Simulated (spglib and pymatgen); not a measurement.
```cif
data_PPd5Tl
_chemical_formula_sum 'Tl1 P1 Pd5'
_space_group_name_H-M_alt 'P4/mmm'
_space_group_IT_number 123
_space_group_name_Hall '-P 4 2'
_cell_length_a 3.97129
_cell_length_b 3.97129
_cell_length_c 7.06476
_cell_angle_alpha 90.000
_cell_angle_beta 90.000
_cell_angle_gamma 90.000
loop_
_atom_site_label
_atom_site_type_symbol
_atom_site_symmetry_multiplicity
_atom_site_Wyckoff_symbol
_atom_site_fract_x
_atom_site_fract_y
_atom_site_fract_z
_atom_site_occupancy
Tl1 Tl 1 c 0.50000 0.50000 0.00000 1
P1 P 1 b 0.00000 0.00000 0.50000 1
Pd1 Pd 4 i 0.00000 0.50000 0.30306 1
Pd2 Pd 1 a 0.00000 0.00000 0.00000 1
```

Describe the stacking of atomic layers parallel to (001) and the surface mesh of an ideal cut.

Surface mesh 3.971 Å × 3.971 Å, angle 90.0°, area 15.77 Å². The stacking repeats (up to a lateral shift) every 7.065 Å. Layers (atoms within 0.1 Å grouped), per mesh:

```
layer  height (Å)  atoms  gap to next (Å)
-----  ----------  -----  ---------------
1            0.00    Pd2             1.39
2            1.39      P             1.39
3            2.78    Pd2             2.14
4            4.92  Pd Tl             2.14
```

The structure is the DFT-relaxed one (GGA, GGA+U or r2SCAN) of Materials Project entry mp-1025348. By spglib and pymatgen, symprec 0.01 Å.
